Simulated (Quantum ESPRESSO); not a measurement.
## K2NaLaCl6: field gradients at the nuclei

```xyz
10
Lattice="0.0000 5.4948 5.4948 5.4948 0.0000 5.4948 5.4948 5.4948 0.0000" Properties=species:S:1:pos:R:3 pbc="T T T"
K      8.2422     8.2422     8.2422
K      2.7474     2.7474     2.7474
Na     5.4948     5.4948     5.4948
La     0.0000     0.0000     0.0000
Cl     2.7591     5.4948     5.4948
Cl     8.2304     5.4948     5.4948
Cl     5.4948     2.7591     5.4948
Cl     5.4948     8.2304     5.4948
Cl     5.4948     5.4948     2.7591
Cl     5.4948     5.4948     8.2304
```
Geometry: a computed entry of the Materials Project; it was not checked against measured cells. It is K2NaLaCl6 in Fm-3m; whether this form has been observed was not checked. Stability against distortions was not tested. The run has no spin polarisation.

Convention: |Vzz| is the largest principal value, η_Q = (Vxx − Vyy)/Vzz, |C_Q| = |eQVzz/h|. Cores are frozen. Against all-electron runs on small test molecules, this scheme's |Vzz| missed by −3 to −9 % on Cl. The structure is static (0 K, no zero-point motion).

Quadrupole moments taken as inputs (sizes, barn, from the tables of PySCF and pymatgen): ³⁹K 0.0585, ²³Na 0.104, ¹³⁹La 0.2, ³⁵Cl 0.0817.

**Question.** What do the calculations give at each independent site (field gradients by a PBE PAW density (pw.x of a modified build of Quantum ESPRESSO, JTH datasets) with the all-electron reconstruction of Petrilli and co-workers, 30 Ha, k-mesh 4×4×4 through Γ)?

**Answer.** 
```csv
site,site symmetry,Vzz (10²¹ V/m²),η_Q,∣C_Q∣ (MHz)
"K (atoms 1, 2)",-43m,0,–,0 (³⁹K)
Na (atom 3),m-3m,0,–,0 (²³Na)
La (atom 4),m-3m,0,–,0 (¹³⁹La)
"Cl (atoms 5, 6, 7, 8, 9, 10)",4mm,1.43,0.00,2.82 (³⁵Cl)
```
